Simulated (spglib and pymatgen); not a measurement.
Y₂Be₂SiO₇: a form to analyse

A powder of Y₂Be₂SiO₇ is tetragonal.

Simulated powder pattern, Ag Kα, λ = 0.560885 Å (kinematic, ideal powder, no thermal factors, no anomalous dispersion; the 18 strongest lines at most, above 1 %, up to 2θ = 30°):

```
2θ (°)  I/Imax (%)
------  ----------
6.70            31
9.12            33
9.79            32
11.03           36
11.87          100
13.86           18
15.41           17
16.64           49
18.10           14
18.63           14
18.81           13
19.32           15
19.34           27
19.82           23
22.48           19
24.67           18
27.24          9.1
27.35           16
```

Q: Assign Miller indices and find the cell.

A: Centring P, a = 7.349 Å, b = 7.349 Å, c = 4.801 Å, α = 90.00°, β = 90.00°, γ = 90.00°. Lines: 6.70° (001), 9.12° (111), 9.79° (210), 11.03° (201), 11.87° (211), 13.86° (310), 15.41° (311), 16.64° (212), 18.10° (410), 18.63° (330), 18.81° (401), 19.32° (411), 19.34° (312), 19.82° (331), 22.48° (213), 24.67° (521), 27.24° (413), 27.35° (522). The structure behind the pattern has space group P-42₁m (No. 113); the lines alone need not fix it.

Coordinates from mp-6655 of the Materials Project (computed, not measured). Worked out with spglib and pymatgen to 0.01 Å.
